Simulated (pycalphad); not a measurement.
CALPHAD calculation (pycalphad, COST 507 light-alloy database (1999)), 1 atm. The database dates from 1999; later assessments differ in places, in temperatures and in the compounds included. Kinetics are ignored, which matters at the lower temperatures.

Molar enthalpy of Cu-0.21Y (at.%) in equilibrium (SER reference):

```json
[
 {"T (°C)": "1727", "H (kJ/mol)": "62.49", "phases": "LIQUID"},
 {"T (°C)": "1627", "H (kJ/mol)": "59.35", "phases": "LIQUID"},
 {"T (°C)": "1527", "H (kJ/mol)": "56.21", "phases": "LIQUID"},
 {"T (°C)": "1427", "H (kJ/mol)": "53.07", "phases": "LIQUID"},
 {"T (°C)": "1327", "H (kJ/mol)": "49.93", "phases": "LIQUID"},
 {"T (°C)": "1227", "H (kJ/mol)": "46.79", "phases": "LIQUID"},
 {"T (°C)": "1177", "H (kJ/mol)": "45.22", "phases": "LIQUID"},
 {"T (°C)": "1127", "H (kJ/mol)": "43.65", "phases": "LIQUID"},
 {"T (°C)": "1027", "H (kJ/mol)": "28.10", "phases": "FCC_A1 + LIQUID"},
 {"T (°C)": "927", "H (kJ/mol)": "24.77", "phases": "FCC_A1 + LIQUID"},
 {"T (°C)": "877", "H (kJ/mol)": "22.99", "phases": "FCC_A1 + CU6Y"},
 {"T (°C)": "827", "H (kJ/mol)": "21.54", "phases": "FCC_A1 + CU6Y"},
 {"T (°C)": "727", "H (kJ/mol)": "18.66", "phases": "FCC_A1 + CU6Y"},
 {"T (°C)": "627", "H (kJ/mol)": "15.83", "phases": "FCC_A1 + CU6Y"},
 {"T (°C)": "527", "H (kJ/mol)": "13.03", "phases": "FCC_A1 + CU6Y"},
 {"T (°C)": "427", "H (kJ/mol)": "10.29", "phases": "FCC_A1 + CU6Y"},
 {"T (°C)": "327", "H (kJ/mol)": "7.59", "phases": "FCC_A1 + CU6Y"},
 {"T (°C)": "227", "H (kJ/mol)": "4.94", "phases": "FCC_A1 + CU6Y"}
]
```

Cooling from 1127 °C to 877 °C, across the freezing range, releases 20.7 kJ/mol, or 325 J/g. The slope is 31 J/(mol K) in the liquid and 29 J/(mol K) just below the solidus, where it includes any heat of precipitation. Liquidus 1082 °C, solidus 880 °C. Changes were sought between steps of 50 K, so a narrower field can be missed.

Database names, with the compositions (at.%) that they take in these runs: CU6Y: Cu 85-87 Y 13-15. FCC_A1 is fcc.
